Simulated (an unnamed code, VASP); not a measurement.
# Cross-check of Zr3B between VASP and the unnamed code, part 2 of 2

One calculation is typed for both programs; each brings its own data sets. How far apart do they land? The cell is generated by rule, not measured, and may not be a known phase. The cell is taken from a series of runs on this material, whose earlier steps may have relaxed, scaled, displaced or heated it; both programs get it as it stands.

VASP 6.6.1 and the unnamed code.

So far: Starting point; VASP: relaxation of cell and atoms, PBEsol.

The structure was built from a prototype and need not be the compound's stable phase.

## Step 3: unnamed code: relaxation of cell and atoms, PBEsol

Level of this step: the unnamed code beside VASP: Kohn-Sham DFT, plane waves, PBEsol (unnamed code).

The unnamed code runs on its default PAW (the set named soft_2) files.

The same cell, functional, mesh and smearing now go to the unnamed code, which takes its cutoff from its data sets.

input.yaml reads:

```yaml
crystal:
  lattice:
    - [4.1005438625, 0.0, 0.0]
    - [0.0, 4.1005438625, 0.0]
    - [0.0, 0.0, 4.1005438625]
  atoms:
    - { symbol: Zr, position: [0.0, 0.5, 0.5] }
    - { symbol: Zr, position: [0.5, 0.0, 0.5] }
    - { symbol: Zr, position: [0.5, 0.5, 0.0] }
    - { symbol: B, position: [0.0, 0.0, 0.0] }
kpoints:
  mp_grid: { grid: [8, 8, 8] }
hamiltonian:
  xc: pbesol
scf:
  occupations: { method: gaussian, width: 0.1 }
output:
  forces: true
  stress: true
  eigenvalues: true
relax:
  adjacent_minimum: "off"
  f_tol: 0.005
  max_steps: 80
  cell: { stress_tol: 0.05 }
```

Command:

```
dft run input.yaml --threads 8 --pin off --max-ram 14336MiB --backend cpu --events-out ev --progress --plain --runs-dir out
```

Numbers of over 12 decimals in the logs are rounded to 6 here.

Output:

```text
Engine: dft, aarch64-unknown-linux-gnu
Pseudopotentials: kind: paw
Pseudopotential: Zr, paw, valence charge 12, recommended cutoff 420 eV (normal), Zr.paw
Pseudopotential: B, paw, valence charge 3, recommended cutoff 420 eV (normal), B.paw
Functional definition: PBEsol
  exchange = pbesol_x
  correlation = pbesol_c
Crystal: 4 atoms, lattice volume = 68.948 Å³
Basis set: ecut = 420 eV, 1357 PW (Γ), exchange–correlation on 60×60×60 points (8 copies of the dense FFT grid, shifted against one another)
Bands: 24, of which v1, the nominal top of the filled ones, is band 20 counted from 1 (19 counted from 0)
Symmetry: 48 space group operations
Space group: Pm-3m (ITA 221), of the structure as read, at distance tolerance 4.1e-5 Å
k-points: 35 of 512
Non-local potential: Zr, projectors of the file, l = 0: 3, l = 1: 2, l = 2: 2, l = 3: 2
Non-local potential: B, projectors of the file, l = 0: 2, l = 1: 2, l = 2: 1
PAW form: soft (Blöchl's): semilocal exchange-correlation on the pseudo side does not see the compensation charge
PAW frozen core: Zr, regenerated for the run's functional, and the local potential with it (the file was generated under x = pbe(κ = 0.804, μ = 0.219515), c = pbe(β = 0.066725))
PAW frozen core: B, regenerated for the run's functional, and the local potential with it (the file was generated under x = pbe(κ = 0.804, μ = 0.219515), c = pbe(β = 0.066725))
PAW one-centre angular grid: Zr, 590 points (default); XC on 64 Gauss nodes
PAW one-centre angular grid: B, 110 points (default); XC on 64 Gauss nodes
Initial density: superposition of atomic densities (neutral atoms: chi_scale 0, normalization atom), corrected by the library's trained network
Initial wavefunctions: pseudopotential atomic-orbital guess
Functional: x = pbesol(κ = 0.804, μ = 0.123457), c = pbesol(β = 0.046)
SCF iter   1: F=—  HF=-12537.935052 eV  |F-HF|=—  |Δ(HF+E_count)|=         —  Δρ=5.66e-3  dr2=2.80e-2  ethr=1.77e-3  ⟨swp⟩=4.1  Hψ=3073  notcnv=0
preconditioner: auto → Kerker (q_TF=auto, 2.481 Å⁻¹)  [metal: Δε(μ)=0.036 eV  Ē_g=4.002 eV  σ=0.100 eV  W_gap=0.20  n_scr=18 (ndim 8)  ℏωp=17.3 eV  f_vac=0.000  D(μ)=3.21/eV (n_scr^D=26)]
SCF iter   2: F=—  HF=-12537.929538 eV  |F-HF|=—  |Δ(HF+E_count)|=   5.51e-3  Δρ=3.01e-3  dr2=6.89e-3  ethr=7.19e-5  ⟨swp⟩=1.6  Hψ=1189  notcnv=0
SCF iter   3: F=—  HF=-12537.927674 eV  |F-HF|=—  |Δ(HF+E_count)|=   1.86e-3  Δρ=6.67e-4  dr2=3.77e-4  ethr=1.77e-5  ⟨swp⟩=2.0  Hψ=1057  notcnv=0
SCF iter   4: F=—  HF=-12537.927576 eV  |F-HF|=—  |Δ(HF+E_count)|=   9.85e-5  Δρ=8.83e-5  dr2=4.16e-6  ethr=9.67e-7  ⟨swp⟩=2.5  Hψ=1224  notcnv=0
SCF iter   5: F=—  HF=-12537.927577 eV  |F-HF|=—  |Δ(HF+E_count)|=   1.03e-6  Δρ=1.78e-5  dr2=2.06e-7  ethr=1.07e-8  ⟨swp⟩=2.1  Hψ=1450  notcnv=0
SCF iter   6: F=-12537.927577 eV  HF=-12537.927577 eV  |F-HF|=1.10e-9  |Δ(HF+E_count)|=   2.05e-8  Δρ=2.56e-6  dr2=3.16e-9  ethr=2.56e-10  ⟨swp⟩=5.3  Hψ=3160  notcnv=0
SCF 1 converged in 6 iterations: F = -12537.927577 eV  dr2 = 3.16e-9
  greatest PAW one-centre occupation: 0.997 electrons in one spin orbital (limit 2), on the Zr atom at site 1 (counted from 0), in its partial waves of l = 0
relax step   1: F+E_penalty+E_count = -12537.92757674 eV  Δ(F+E_penalty+E_count) = +0.000e0 eV  max|allowed force component| = 1.359e-28 eV/Å  Δτ_max = 0.0000 Å  P = +0.075 GPa  Ω = 68.948 Å³  (6 SCF iters, dr2 threshold 1.00e-7 eV, accepted)
[...]
relax step   2: F+E_penalty+E_count = -12537.92750113 eV  Δ(F+E_penalty+E_count) = +7.561e-5 eV  max|allowed force component| = 9.335e-30 eV/Å  Δτ_max = 0.0000 Å  P = -0.163 GPa  Ω = 69.085 Å³  energy of the carried Pulay correction = -3.776e-5 eV  (4 SCF iters, dr2 threshold 1.40e-8 eV, rejected (line search))
[...]
relax step   3: F+E_penalty+E_count = -12537.92757482 eV  Δ(F+E_penalty+E_count) = +1.923e-6 eV  max|allowed force component| = 3.852e-29 eV/Å  Δτ_max = 0.0000 Å  P = -0.000 GPa  Ω = 68.991 Å³  energy of the carried Pulay correction = -1.184e-5 eV  (5 SCF iters, accepted)
[...]
relax step   4: F+E_penalty+E_count = -12537.92761442 eV  Δ(F+E_penalty+E_count) = -3.960e-5 eV  max|allowed force component| = 2.915e-29 eV/Å  Δτ_max = 0.0000 Å  P = -0.000 GPa  Ω = 68.991 Å³  stress off target by 1.41e-4 GPa  SCF on the basis re-selected at this cell (its energy is not comparable with the rows above)  (3 SCF iters)
basis re-selected at this cell: Δ(F+E_penalty+E_count) = -3.960e-5 eV, ΔP = +0.000 GPa vs the last step (what re-selecting the basis moved, of the pressure what is left beyond the Pulay correction that the steps carried, after the strain that the cell walked since its last selection, with what the two solves' SCF thresholds leave and, on support functions, any second-order correction that the steps lacked; it is no m [...]
SCF converged after 3 iterations
Free energy (F): -12537.927614 eV
Harris-Foulkes:  -12537.927614 eV  (|F-HF|=2.18e-11)
Internal energy: -12537.910814 eV  (E = F + TS)
E sigma→0 (E₀):  -12537.919214 eV
Entropy (-TS):   -0.016800 eV (-4.200 meV/atom)
Fermi energy:    15.115342 eV
--- Per-component energies (eV) ---
  E_band       = -211.602507
  E_kinetic    = 1051.341888
  E_local      = -1851.874272  (includes V_loc(G=0)·N_el)
  E_nonlocal   = 260.462074
  E_hartree    = 594.588235
  E_xc         = -514.905007
  E_vxc        = -611.420428  (∫ρ·V_xc dr)
  E_paw        = -8777.120166  (= ΣΔE_a)
  E_vpaw       = -249.288296  (= ΣTr[D̂ρ^β])
  E_aug_tail   = 0.000068  (compensation charges beyond the density's cutoff)
  E_ewald      = -3300.915506
  E_core_change = 0.511872  (= ΣΔE_core)
  E_smearing   = -0.016800  (= −TS)
  E_closure    = 0.000000  (closes the sum)
  Σ components = -12537.927614   (vs F -12537.927614, Δ=0.00e0)
--- Forces (eV/Å), atoms counted from 1 ---
  atom   1  Zr     0.00000000    -0.00000000     0.00000000
  atom   2  Zr     0.00000000    -0.00000000     0.00000000
  atom   3  Zr     0.00000000     0.00000000     0.00000000
  atom   4  B     -0.00000000    -0.00000000    -0.00000000
  max |Σ_I F_I| component: 1.07e-28 eV/Å
--- Stress (GPa, compression-positive) ---
       -0.000141      -0.000000       0.000000
        0.000000      -0.000141       0.000000
        0.000000       0.000000      -0.000141
  P = ⅓ Tr σ = -0.0001 GPa (-0.001 kbar)
--- Band table (eV; the first three rows and the last of 35) ---
  k-point 0: bands = [... 16 lower, 12.9789, 12.9789, 12.9789, 15.4830, 15.4830, 15.4830, 18.1747, 18.1747]
  k-point 1: bands = [... 16 lower, 13.0431, 13.0486, 13.1111, 15.3672, 15.3672, 15.4186, 17.9580, 18.5641]
  k-point 2: bands = [... 16 lower, 13.1475, 13.2357, 13.7107, 15.3427, 15.3427, 15.5588, 17.4478, 19.0340]
  k-point 34: bands = [... 16 lower, 14.2081, 14.2081, 14.2081, 15.9242, 15.9242, 15.9242, 17.7760, 17.7760]
--- Relaxed structure (3 steps of the walk, 2 accepted, 1 SCFs on fresh bases) ---
  F+E_penalty+E_count = -12537.92761442 eV   max|allowed force component| = 2.915e-29 eV/Å   (the final SCF, on the basis selected at the relaxed cell)
  cell:  # Å, volume = 68.9911 Å³
    - [4.101390, 0.0, 0.0]
    - [0.0, 4.101390, 0.0]
    - [0.0, 0.0, 4.101390]
  atoms:
    - { symbol: Zr, position: [0, 0.5, 0.5] }
    - { symbol: Zr, position: [0.5, 0, 0.5] }
    - { symbol: Zr, position: [0.5, 0.5, 0] }
    - { symbol: B, position: [0, 0, 0] }
```

Run time: 2.9 s. Hardware: 8 threads of Arm Neoverse V1, shared host; peak memory 0.46 GiB.

In the SCF lines HF is the Harris–Foulkes energy and dr2 the Hartree energy of the density residual, in eV; the loop may stop once dr2 is under the threshold and the program's other checks hold. Hψ counts applications of the Hamiltonian.

## Step 4: Comparison

Known differences besides the potentials themselves: the cutoff is 420 eV in the unnamed code and 500 eV in VASP; the unnamed code makes its cores anew for this functional, VASP keeps those of its PBE data sets; the unnamed code adds a Pulay correction to the stress that steers its cell, VASP none. Total energies have different zeros and are not compared.

The two programs side by side:

```tsv
quantity	unnamed code	VASP	difference
volume (Å³)	68.99	69.09	-0.14 %
edge a after relaxation, in the typed setting (Å)	4.101	4.103	-0.05 %
```

## Step 5: Summary of results

```json
{
 "difference in volume (relaxation of cell and atoms, PBEsol)": "-0.14 %"
}
```

In words: The difference in volume is -0.14 % (relaxation of cell and atoms, PBEsol), within the 1.2 % picked in this series as the mark of a large difference, as far as the stopping tolerances let one tell. 1 further pair of this series is not shown here. How closely two codes agree says nothing of how well the functional describes the real material.

[Lines on the potential files, build, host, timing and source positions are cut from VASP's logs without a mark.]

[Logs are printed without paths, hosts, clocks, repeated set-up lines and the standing remarks that a program may print on its own settings, such as how far it seeks lower states.]

[Hosts, paths, dates, database ids (printed as entryN), source tags and the programs' standing remarks are cut or masked in the printed files.]

[VASP runs that did not converge can be left out without a line of their own.]
